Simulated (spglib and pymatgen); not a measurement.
## CoH$_{6}$(SeO$_{4}$)$_{2}$ in P2₁/c

```cif
data_H12Co2O16Se4
_chemical_formula_sum 'Co2 H12 Se4 O16'
_space_group_name_H-M_alt 'P21/c'
_space_group_IT_number 14
_space_group_name_Hall '-P 2ybc'
_cell_length_a 7.21606
_cell_length_b 7.00527
_cell_length_c 8.45501
_cell_angle_alpha 90.000
_cell_angle_beta 118.537
_cell_angle_gamma 90.000
loop_
_space_group_symop_operation_xyz
  'x, y, z'
  '-x, -y, -z'
  '-x, y+1/2, -z+1/2'
  'x, -y+1/2, z+1/2'
loop_
_atom_site_label
_atom_site_type_symbol
_atom_site_symmetry_multiplicity
_atom_site_Wyckoff_symbol
_atom_site_fract_x
_atom_site_fract_y
_atom_site_fract_z
_atom_site_occupancy
Co1 Co 2 b 0.50000 0.50000 0.50000 1
H1 H 4 e 0.00510 0.52950 0.26420 1
H2 H 4 e 0.61020 0.20540 0.38590 1
H3 H 4 e 0.71370 0.33070 0.09780 1
Se1 Se 4 e 0.17620 0.23150 0.12280 1
O1 O 4 e 0.42330 0.16520 0.16590 1
O2 O 4 e 0.22210 0.42440 0.25960 1
O3 O 4 e 0.14490 0.04270 0.25880 1
O4 O 4 e 0.69350 0.23300 0.00570 1
```

### Question
Decompose the zone-centre vibrations into irreducible representations and say which are IR or Raman active.

### Answer
Point group 2/m, 34 atoms in the primitive cell, 102 modes. Γ = 24Ag + 24Bg + 27Au + 27Bu. Acoustic: Au + 2Bu. IR active: 26Au + 25Bu. Raman active: 24Ag + 24Bg. Silent: none. (Labels as in phonopy's character tables, standard setting.)

The structure is the DFT-relaxed one (GGA, GGA+U or r2SCAN) of Materials Project entry mp-744574. (spglib and pymatgen; tolerance 0.01 Å.)
